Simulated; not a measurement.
Bond length: PBE against PBE0 for 6 species with C–Ga bonds (Å; each level at its own relaxed geometries; where no basis is named, def2-TZVP; DFT functionals carry a dispersion term only where D3 is named).

```
species                                                     quantity    PBE   PBE0  PBE − PBE0
----------------------------------------------------  --------------  -----  -----  ----------
[Ga(Me)Cl]+ (SMILES [CH3][Ga+][Cl]), singlet          mean C–Ga bond  1.924  1.910      +0.014
Ga(Me)2(NH2) (SMILES [CH3][Ga]([CH3])[NH2]), singlet  mean C–Ga bond  1.981  1.968      +0.012
Ga(Me)2Cl, singlet                                    mean C–Ga bond  1.970  1.956      +0.014
[Ga(Me)2(NH3)]+, singlet                              mean C–Ga bond  1.943  1.930      +0.012
Ga(Me)3(NH3), singlet                                 mean C–Ga bond  2.010  1.998      +0.013
Ga(Me)3 (SMILES [CH3][Ga]([CH3])[CH3]), singlet       mean C–Ga bond  1.991  1.977      +0.013
```

Over these rows PBE lies above PBE0 in 6 and below it in 0. Mean signed difference +0.013 Å (median +0.013), mean absolute 0.013 Å. Range: +0.012 (Ga(Me)2(NH2) (SMILES [CH3][Ga]([CH3])[NH2]), singlet) to +0.014 ([Ga(Me)Cl]+ (SMILES [CH3][Ga+][Cl]), singlet); nearest: Ga(Me)2(NH2) (SMILES [CH3][Ga]([CH3])[NH2]), singlet; [Ga(Me)2(NH3)]+, singlet.

PBE0 is itself an approximate functional, so these are differences between two approximations. How the rows were picked: each rests on the lowest structure that PBE0 found for a species, here main-group singlets alone whose bonds of this kind lie within 0.06 Å of each other, and only if it has the bonds drawn (isomer and cluster sets apart). 6 such values of this class stand on points that pass the checks (modes over 15 cm⁻¹, clear bonding, no singlet with degenerate open orbitals and, where defined, T1 under 0.022 for singlets or 0.03 for open shells and <S²> within 0.1 of the pure value); species with a large T1 in CCSD(T) are not taken. For 6 of them PBE reaches like points (same bonds, angles within 12°, torsions within 30°, angle sums at three-coordinate atoms within 8°) that pass too. All of them are shown. Differences are taken before rounding.
